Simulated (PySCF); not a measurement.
Gas-phase reaction: 2 (CH3)3SiH + 2 CCl4 + Si2C = 4 SiH2Cl2 + 3 C3H4 (allene)

Computed with PySCF and rigid-rotor harmonic-oscillator thermochemistry at 1 bar. S°(298 K) at PBE0/def2-TZVP differs from the NASA 1993 table for Si2C (+23 J/mol/K); whether the harmonic model or the table's entry is off was not settled. † marks an energy on the PBE0/def2-TZVP geometry and frequencies; other levels use their own. MP2 freezes the core. 6-31G* has spherical d functions here. All species are closed-shell singlets. B3LYP is the form with VWN-RPA correlation. MP2 isn't extrapolated to the basis-set limit; its ΔH°(298 K) is -709.8 kJ in def2-SVP and -727.6 kJ in def2-TZVPP. The harmonic model lacks anharmonicity and excited electronic states, which grow with temperature; levels with a mode under 35 cm⁻¹ are left out. Internal rotation in (CH3)3SiH is treated as a harmonic vibration of one conformer, which makes the entropy rough. Warning, point group unlike the PBE0 one: Si2C (B3LYP/6-31G*).

ΔH° and ΔS° at 298 K: B3LYP/6-31G* -763 kJ, 334 J/K; B3LYP/def2-TZVP† -854 kJ, 328 J/K; BLYP/def2-TZVP† -847 kJ, 328 J/K; MP2/def2-SVP† -710 kJ, 328 J/K; PBE/def2-SVP -695 kJ, 322 J/K; PBE/def2-TZVP† -733 kJ, 328 J/K.

Problem. With the heat capacities included, give log10 K (1 bar) at 500, 1000, 1200, 1800, 2500 K from B3LYP/6-31G*, B3LYP/def2-TZVP†, BLYP/def2-TZVP†, MP2/def2-SVP†, PBE/def2-SVP, PBE/def2-TZVP†.

Solution. 
```tsv
T (K)	B3LYP/6-31G*	B3LYP/def2-TZVP†	BLYP/def2-TZVP†	MP2/def2-SVP†	PBE/def2-SVP	PBE/def2-TZVP†
500	96.9	106.2	105.5	91.2	89.3	93.5
1000	56.5	61.1	60.8	53.6	52.5	54.8
1200	49.7	53.6	53.3	47.3	46.3	48.3
1800	38.2	40.8	40.6	36.6	35.8	37.2
2500	31.5	33.5	33.3	30.4	29.8	30.9
```
